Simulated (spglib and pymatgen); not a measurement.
GdInPd: hexagonal, a = 7.7052 Å, b = 7.7052 Å, c = 3.8954 Å, α = 90.00°, β = 90.00°, γ = 120.00°.

Q: Compute d for (3 -2 0) and (1 -2 3) and their interplanar angle.

A: d(3 -2 0) = 2.522 Å, d(1 -2 3) = 1.230 Å, angle between normals 77.9°; both lie in the zone [-6 -9 -4].

Q: Give the spacings of the planes (-2 1 1) and (013) and the angle between them.

A: d(-2 1 1) = 2.739 Å, d(013) = 1.275 Å, angle between normals 46.4°; both lie in the zone [1 3 -1].

Q: Give the spacings of the planes (111) and (110) and the angle between them.

A: d(111) = 2.739 Å, d(110) = 3.853 Å, angle between normals 44.7°; both lie in the zone [-1 1 0].

Structure: Materials Project mp-20224, relaxed with DFT. Analysis: spglib and pymatgen, 0.01 Å.
